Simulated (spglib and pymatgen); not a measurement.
DySi₂Ni: one structure

An unreduced description of a crystal follows.

```
CELL_PARAMETERS angstrom
      0.77547     8.50299    -3.64191
      1.67521     2.68467     2.35384
      2.68330     4.23708    -6.74228
ATOMIC_POSITIONS crystal
  Dy 0.84334 0.80005 0.78860
  Dy 0.05530 0.08809 0.00056
  Ni 0.27147 0.87192 0.21673
  Ni 0.62717 0.01622 0.57243
  Si 0.40896 0.73443 0.35422
  Si 0.19924 0.44415 0.14450
  Si 0.48968 0.15371 0.43494
  Si 0.69940 0.44399 0.64466
```

Question: Find the space group, the conventional cell and the occupied Wyckoff positions.

Answer: Orthorhombic, point group mmm, Pearson symbol oS16; the primitive cell holds 8 atoms. Sites, in one of the equivalent choices of origin:

Space group Cmcm (No. 63); a = 3.9870 Å, b = 16.3264 Å, c = 3.9439 Å, α = β = γ = 90.00°

| atom | site | symmetry | x | y | z |
|---|---|---|---|---|---|
| Dy | 4c | m2m | 0.0000 | 0.1060 | 0.7500 |
| Si | 4c | m2m | 0.0000 | 0.2499 | 0.2500 |
| Si | 4c | m2m | 0.0000 | 0.5404 | 0.2500 |
| Ni | 4c | m2m | 0.0000 | 0.6778 | 0.2500 |

Coordinates from mp-4171 of the Materials Project (computed, not measured). Worked out with spglib and pymatgen to 0.01 Å.
